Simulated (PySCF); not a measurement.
Gas-phase reaction: 4 TeF4 + 2 HF → H2Te + 3 TeF6

Method: PySCF energies plus ideal-gas RRHO corrections (1 bar). † marks an energy on the PBE0/def2-TZVP geometry and frequencies; other levels use their own. All species are closed-shell singlets. Te: scalar-relativistic def2 core potential, no spin-orbit coupling.

PBE0/def2-TZVP gives ΔH°(298 K) = 281 kJ.

Q: What do BLYP/def2-TZVP†, PBE0/def2-QZVP†, ωB97M-V/def2-TZVP† give?

A: BLYP/def2-TZVP†: 459 kJ; PBE0/def2-QZVP†: 295 kJ; ωB97M-V/def2-TZVP†: 268 kJ. For scale, ΔH°(298 K) is 281 kJ at this level, 268 kJ at ωB97M-V/def2-TZVP†, and runs from 191 to 459 kJ over the 17 levels computed († marks an energy on the PBE0/def2-TZVP geometry).
